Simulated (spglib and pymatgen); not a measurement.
This cell was written in a non-standard basis with a shifted origin.

```
CeCuSi
1.0
   -2.05179     3.55380     4.12138
    4.10358     0.00000     4.12138
    2.05179     3.55380     0.00000
Ce Cu Si
2 2 2
Direct
  0.01251   0.23867   0.48995
  0.51251   0.73867   0.98995
  0.42918   0.32200   0.73995
  0.92918   0.82200   0.23995
  0.09584   0.65534   0.73995
  0.59584   0.15534   0.23995
```

**Question.** Determine the space group and list the independent atoms.

**Answer.** Hexagonal, point group -6m2, Pearson symbol hP3; the primitive cell holds 3 atoms. Sites, in one of the equivalent choices of origin:

Space group P-6m2 (No. 187); a = b = 4.104 Å, c = 4.121 Å, α = β = 90.00°, γ = 120.00°

| atom | site | symmetry | x | y | z |
|---|---|---|---|---|---|
| Ce | 1a | -6m2 | 0.0000 | 0.0000 | 0.0000 |
| Si | 1f | -6m2 | 0.6667 | 0.3333 | 0.5000 |
| Cu | 1d | -6m2 | 0.3333 | 0.6667 | 0.5000 |

Coordinates from mp-1226620 of the Materials Project (computed, not measured). Worked out with spglib and pymatgen to 0.01 Å.
